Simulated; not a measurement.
## Several settings converged on MnSi (R3, 8 atoms in the cell)

```
MnSi
1.0
    4.54632     0.00000     0.00000
    0.00000     4.54632     0.00000
    0.00000     0.00000     4.54632
Mn Si
4 4
Direct
  0.86300   0.63700   0.36300
  0.36300   0.86300   0.63700
  0.14335   0.14335   0.14335
  0.63700   0.36300   0.86300
  0.15500   0.34500   0.65500
  0.65500   0.15500   0.34500
  0.84500   0.84500   0.84500
  0.34500   0.65500   0.15500
```
Moments meant for the start (each program seeds them in its own way; μB, in the order of the atoms Mn Mn Mn Mn Si Si Si Si): 1.0 1.0 1.0 1.0 0.0 0.0 0.0 0.0.

Base method: PBE (plane waves, PAW).

Base settings: basis.ecutwfc = 420 eV; kpoints.mp_grid.grid = 3 3 3; hamiltonian.xc = pbe; hamiltonian.pseudopotentials = {kind: paw} (the program's default PAW files); magnetization.spin_polarized = true; scf.occupations.method = gaussian; scf.occupations.width = 0.1 eV.

The count of work is k-points × plane waves × bands × iterations; it is no time. Core times come from one kind of shared machine, to one figure; runs under 30 s give none.

**The cutoff for other potential files**

Level: DFT, PBE, plane waves, harder PAW files (source: dft).

In this ladder: hamiltonian.pseudopotentials = {kind: paw, source: dft}.

The second cell is the first with its lattice scaled by 0.98.

The mesh stays at the base's, so the ladder's end is converged at best in this setting alone.

The first pressure column holds the program's estimate of the finite-basis (Pulay) stress, which hides part of the cutoff error; the other is without it.

Only quantities that move along the ladder and can be compared are tabulated.

| basis.ecutwfc | free energy less the last step's (meV/atom) | energy of the compressed cell less the first (meV/atom) | pressure (GPa) | pressure without the Pulay estimate (GPa) | largest difference of a force vector from the last step's (eV/Å) | count of work / last |
|---|---|---|---|---|---|---|
| 325 eV | 2936.18 | -88.59 | -11.69 | -184.70 | 0.188 | 0.099 |
| 395 eV | 656.77 | -10.51 | -4.70 | -56.40 | 0.198 | 0.15 |
| 505 eV | 55.80 | 6.20 | -4.48 | -10.76 | 0.016 | 0.21 |
| 610 eV | 2.94 | 9.28 | -4.15 | -4.62 | 0.001 | 0.27 |
| 720 eV | 0.16 | 9.31 | -4.11 | -4.13 | 0.000 | 0.32 |
| 865 eV | 0.07 | 9.31 | -4.11 | -4.11 | 0.000 | 0.47 |
| 1080 eV | 0.03 | 9.31 | -4.11 | -4.11 | 0.000 | 0.65 |
| 1440 eV | 0.00 | 9.31 | -4.11 | -4.11 | 0.000 | 1.0 |

Coarsest basis.ecutwfc that holds the free energy within 1 meV/atom of the last step, with all finer ones: 720 eV, at 0.32 of the last step's count of work; the step before is off by 2.9 meV/atom.

Coarsest basis.ecutwfc that holds the pressure without the Pulay estimate within 0.1 GPa of the last step, with all finer ones: 720 eV, at 0.32 of the last step's count of work; the step before is off by 0.51 GPa.

Coarsest basis.ecutwfc that holds the pressure within 1 GPa of the last step, with all finer ones: 395 eV, at 0.15 of the last step's count of work; the step before is off by 7.6 GPa.

The energy difference between the two cells stays within 1 meV/atom of the last step's from 610 eV on, the total only from 720 eV on: much of the error is common to both cells and cancels.

At the lowest cutoff the pressure without the Pulay estimate lies 181 GPa under the last step's, the usual sign of Pulay stress in an incomplete plane-wave basis.

**The cutoff for other potential files**

Level: DFT, PBE, plane waves, norm-conserving files (source: dft).

In this ladder: hamiltonian.pseudopotentials = {kind: nc, source: dft}.

The second cell is the first with its lattice scaled by 0.98.

The mesh stays at the base's, so the ladder's end is converged at best in this setting alone.

The first pressure column holds the program's estimate of the finite-basis (Pulay) stress, which hides part of the cutoff error; the other is without it.

Only quantities that move along the ladder and can be compared are tabulated.

The magnetic state is not the same in all runs (site moments differ, or a search went on to a lower state), so steps between rows are not convergence errors alone.

| basis.ecutwfc | free energy less the last step's (meV/atom) | energy of the compressed cell less the first (meV/atom) | pressure (GPa) | pressure without the Pulay estimate (GPa) | largest difference of a force vector from the last step's (eV/Å) | count of work / last | core time / last (rough) |
|---|---|---|---|---|---|---|---|
| 590 eV | 7753.55 | 37.34 | -13.81 | -353.66 | 0.818 | 0.15 | – |
| 720 eV | 2536.09 | -26.25 | -5.49 | -167.03 | 0.231 | 0.15 | – |
| 915 eV | 278.07 | 4.12 | -5.70 | -35.31 | 0.051 | 0.21 | – |
| 1110 eV | 12.64 | 8.77 | -4.24 | -6.65 | 0.008 | 0.28 | – |
| 1305 eV | 0.63 | 8.94 | -4.19 | -4.22 | 0.000 | 0.33 | 0.4 |
| 1565 eV | 0.43 | 8.94 | -4.19 | -4.20 | 0.000 | 0.43 | 0.5 |
| 1960 eV | 0.22 | 8.93 | -4.19 | -4.20 | 0.000 | 0.65 | 0.8 |
| 2610 eV | 0.00 | 8.92 | -4.20 | -4.20 | 0.000 | 1.0 | 1 |

Coarsest basis.ecutwfc that holds the free energy within 5 meV/atom of the last step, with all finer ones: 1305 eV, at 0.33 of the last step's count of work and about 0.4 of the last step's time; the step before is off by 13 meV/atom.

Coarsest basis.ecutwfc that holds the forces within 0.02 eV/Å of the last step, with all finer ones: 1110 eV, at 0.28 of the last step's count of work; the step before is off by 0.051 eV/Å.

Coarsest basis.ecutwfc that holds the pressure without the Pulay estimate within 0.2 GPa of the last step, with all finer ones: 1305 eV, at 0.33 of the last step's count of work and about 0.4 of the last step's time; the step before is off by 2.4 GPa.

The energy difference between the two cells stays within 1 meV/atom of the last step's from 1110 eV on, the total only from 1305 eV on: much of the error is common to both cells and cancels.

At the lowest cutoff the pressure without the Pulay estimate lies 349 GPa under the last step's, the usual sign of Pulay stress in an incomplete plane-wave basis.

**The relaxed cell against the cutoff**

On MnSi (P2_13, 8 atoms in the cell): atoms on their sites.

In this ladder: relax = cell and atoms.

The mesh stays at the base's, so the ladder's end is converged at best in this setting alone.

Only quantities that move along the ladder and can be compared are tabulated.

| basis.ecutwfc | relaxed volume (Å³/atom) | relaxation steps |
|---|---|---|
| 295 eV | 11.552 | 11 |
| 355 eV | 11.520 | 7 |
| 420 eV | 11.515 | 5 |
| 505 eV | 11.515 | 5 |
| 630 eV | 11.515 | 5 |
| 840 eV | 11.515 | 5 |

Coarsest basis.ecutwfc that holds the relaxed volume within 0.023 Å³/atom of the last step, with all finer ones: 355 eV; the step before is off by 0.037 Å³/atom.

At the lowest cutoff the cell relaxes to a volume 0.3 % larger than at the highest. The program relaxes on a stress corrected for the finite basis.

On the base run: the starting cell has typed, rounded lattice constants, without a prior relaxation at this level. Its lattice was rescaled by up to half a per cent. One atom was moved a little off its site on purpose. The magnetic order is the one reached from the typed start; others were not searched systematically. Without a gap this mesh is coarse (it stands for a supercell whose shortest vector is 14 Å).

Left out of this page: 1 run of the series failed or unconverged; 1 run of the series stopped by limits of time or memory.

Keys are those of the program.
